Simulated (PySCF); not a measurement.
```xyz
8

C      0.8313    -0.2187    -0.1795
C     -0.5856    -0.5781     0.1297
O     -1.1804     0.2421    -0.8813
C     -0.2419     0.7959     0.0466
H      1.1960    -0.3711    -1.1905
H      1.5501    -0.3500     0.6222
H     -1.1357    -1.1713     0.8362
H     -0.4289     1.6537     0.6655
```

Charge 0, multiplicity 1.

Problem. Give the Mulliken and meta-Löwdin atomic charges from M06-2X/def2-TZVP (PySCF).

Solution. 
```json
[
 {"atom": "C1", "Mulliken (e)": "-0.23", "meta-Löwdin (e)": "-0.22"},
 {"atom": "C2", "Mulliken (e)": "-0.01", "meta-Löwdin (e)": "0.05"},
 {"atom": "O3", "Mulliken (e)": "-0.32", "meta-Löwdin (e)": "-0.41"},
 {"atom": "C4", "Mulliken (e)": "-0.01", "meta-Löwdin (e)": "0.05"},
 {"atom": "H5", "Mulliken (e)": "0.13", "meta-Löwdin (e)": "0.12"},
 {"atom": "H6", "Mulliken (e)": "0.13", "meta-Löwdin (e)": "0.12"},
 {"atom": "H7", "Mulliken (e)": "0.15", "meta-Löwdin (e)": "0.15"},
 {"atom": "H8", "Mulliken (e)": "0.15", "meta-Löwdin (e)": "0.15"}
]
```
